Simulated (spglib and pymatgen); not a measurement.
## TmGe2Pt: one structure

```
CELL_PARAMETERS angstrom
     -2.16778     4.38457     8.13748
      2.16778    -4.38457     8.13748
      2.16778     4.38457    -8.13748
ATOMIC_POSITIONS crystal
  Tm 0.73648 0.00000 0.73648
  Tm 0.26352 0.00000 0.26352
  Tm 0.29692 0.79692 0.50000
  Tm 0.70308 0.20308 0.50000
  Ge 0.92619 0.42619 0.50000
  Ge 0.07381 0.57381 0.50000
  Ge 0.42572 0.42572 0.00000
  Ge 0.57428 0.57428 0.00000
  Ge 0.35016 0.19945 0.15071
  Ge 0.64984 0.80055 0.84929
  Ge 0.04874 0.19945 0.84929
  Ge 0.95126 0.80055 0.15071
  Pt 0.60221 0.35266 0.24955
  Pt 0.39779 0.64734 0.75045
  Pt 0.10311 0.35266 0.75045
  Pt 0.89689 0.64734 0.24955
```

Q: Compute the reciprocal basis b1, b2, b3 (a_i·b_j = 2π δ_ij).

A: rows in 1/Å:
```
0.0000  0.7165  0.3861
1.4492  0.0000  0.3861
1.4492  0.7165  0.0000
```

Zone volume 0.8018 Å⁻³.

Q: How many irreducible k-points remain of a Γ-centred 10×10×10 mesh, with time reversal?

A: 171 of 1000.

Q: Give a standard band path and its points in this reciprocal basis.

A: Several could match; the one computed here: the path of Hinuma et al. (seekpath, lattice type oI1): Γ–X, X–F_2, Σ_0–Γ, Γ–Y_0, U_0–X, Γ–R, R–W, W–S, S–Γ, Γ–T, T–W.

```
point       k1       k2       k3
-----  -------  -------  -------
Γ       0.0000   0.0000   0.0000
X       0.5000   0.5000  -0.5000
F_2     0.2677   0.7323  -0.2677
Σ_0    -0.2677   0.2677   0.2677
Y_0     0.3226  -0.3226   0.3226
U_0     0.6774   0.3226  -0.3226
R       0.0000   0.5000   0.0000
W       0.2500   0.2500   0.2500
S       0.5000   0.0000   0.0000
T       0.0000   0.0000   0.5000
```

The structure is the DFT-relaxed one (GGA, GGA+U or r2SCAN) of Materials Project entry mp-1188577. Worked out with spglib and pymatgen to 0.01 Å.
